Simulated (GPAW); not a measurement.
```yaml
crystal:
  lattice:
    - [0.00000, 3.13557, 3.13557]
    - [3.13557, 0.00000, 3.13557]
    - [3.13557, 3.13557, 0.00000]
  atoms:
    - { symbol: K, position: [0.00797, 0.00797, 0.99203] }
    - { symbol: Cl, position: [0.50000, 0.50000, 0.50000] }
```

Level of theory: PBE, real-space grid, GPAW PAW datasets PBE (gpaw-data 1.0.1) (GPAW).

The set-up and first iterations of a GPAW log for KCl (I4mm, 2 atoms in the cell):

```
Input parameters:
  convergence: {bands: -2,
                forces: 0.001}
  h: 0.2
  kpts: [3 3 3]
  maxiter: 100
  mode: fd
  nbands: -4
  occupations: {fixmagmom: False,
                name: fermi-dirac,
                width: 0.02}
  symmetry: {symmorphic: False,
             tolerance: 0.0005}
  xc: PBE

species:
  K:
    name: Potassium
    Z: 19.0
    valence: 9
    core: 10
    charge: 0.0
    file: K.PBE.gz

    # Using partial waves for K as LCAO basis

  Cl:
    name: Chlorine
    Z: 17.0
    valence: 7
    core: 10
    charge: 0.0
    file: Cl.PBE.gz

    # Using partial waves for Cl as LCAO basis

Reference energy: -28937.202614  # eV

Spin-paired calculation

Convergence criteria:
 Maximum [total energy] change in last 3 cyles: 0.0005 eV / valence electron
 Maximum integral of absolute [dens]ity change: 0.0001 electrons / valence electron
 Maximum integral of absolute [eigenst]ate change: 4e-08 eV^2 / valence electron
   [... lines left out ...]
  Fine grid: 40*40*40 grid
  Total Charge: 0.000000

Density mixing:
  Method: separate
  Backend: pulay
  Linear mixing parameter: 0.05
  old densities: 5
  Damping of long wavelength oscillations: 50

Hamiltonian:
  XC and Coulomb potentials evaluated on a 40*40*40 grid
  Interpolation: tri-quintic (5. degree polynomial)
  Poisson solver: FastPoissonSolver using
    Stencil: 12*3+1=37 point O(h^6) finite-difference Laplacian
    FFT axes: [np.int64(0), np.int64(1), np.int64(2)]
    FST axes: []

XC parameters: PBE with 2 nearest neighbor stencil

Number of atoms: 2
Number of atomic orbitals: 9
Number of bands in calculation: 12
Number of valence electrons: 16
Bands to converge: 10

Density initialized from atomic densities
  9 bands from LCAO basis set
  3 bands from random numbers

Atomic positions and initial magnetic moments

Positions:
   0 K     -0.000000   -0.000000    0.050000    ( 0.0000,  0.0000,  0.0000)
   1 Cl     3.135565    3.135565    3.135565    ( 0.0000,  0.0000,  0.0000)

Unit cell:
           periodic     x           y           z      points  spacing
  1. axis:    yes    0.000000    3.135565    3.135565    20     0.1810
  2. axis:    yes    3.135565    0.000000    3.135565    20     0.1810
  3. axis:    yes    3.135565    3.135565    0.000000    20     0.1810

  Lengths:   4.434359   4.434359   4.434359
  Angles:   60.000000  60.000000  60.000000

Effective grid spacing dv^(1/3) = 0.1975
     iter     time        total  log10-change:
                         energy   eigst   dens  force
iter:   1 --:--:--    -7.061877   +1.83
iter:   2 --:--:--    -7.040893   +0.95  -1.30
iter:   3 --:--:--    -6.901365   +0.69  -1.33
iter:   4 --:--:--    -6.887061   +0.34  -1.51
iter:   5 --:--:--    -6.914705   +0.05  -1.61
iter:   6 --:--:--    -6.902799   -0.14  -2.00
iter:   7 --:--:--    -6.902675   -0.45  -2.43
iter:   8 --:--:--    -6.902578c  -0.62  -2.56
iter:   9 --:--:--    -6.901871c  -0.87  -2.58
iter:  10 --:--:--    -6.901939c  -1.13  -3.12
iter:  11 --:--:--    -6.901873c  -1.28  -3.07
iter:  12 --:--:--    -6.901876c  -1.46  -3.41
```

How does the run end?

The run ended unconverged after 100 iterations. It gives no final result for the task that was set. The log goes on:

```
   [... 2 lines left out ...]
iter:  15 --:--:--    -6.901882c  -1.96  -3.72
iter:  16 --:--:--    -6.901884c  -2.14  -3.74
iter:  17 --:--:--    -6.901888c  -2.29  -3.78
   [... lines left out ...]
iter:  99 --:--:--    -6.901887c  -6.19  -12.71c
iter: 100 --:--:--    -6.901887c  -6.24  -12.78c

Did not converge!

Here are some tips:

1) Make sure the geometry and spin-state is physically sound.
2) Use less aggressive density mixing.
3) Solve the eigenvalue problem more accurately at each scf-step.
4) Use a smoother distribution function for the occupation numbers.
5) Try adding more empty states.
6) Use enough k-points.
7) Don't let your structure optimization algorithm take too large steps.
8) Solve the Poisson equation more accurately.
9) Better initial guess for the wave functions.

See details here:

    https://gpaw.readthedocs.io/documentation/convergence.html
Traceback (most recent call last):
   [... frames left out ...]
gpaw.KohnShamConvergenceError: Did not converge!  See text output for help.
```

The starting cell has typed, rounded lattice constants, without a prior relaxation at this level. Its lattice was rescaled by up to half a per cent. One atom was moved a little off its site on purpose.

The run was DFT PBE, real-space grid, GPAW PAW datasets PBE (gpaw-data 1.0.1). Main settings of its input:

- mode: fd
- h: 0.2 Å
- xc: PBE
- kpts: 3 3 3
- mesh shift (steps): 0 0 0
- occupations.name: fermi-dirac
- occupations.width: 0.02 eV
- nbands: -4
- convergence.forces: 0.001 eV/Å
- convergence.bands: -2
- symmetry.symmorphic: false
- symmetry.tolerance: 0.0005
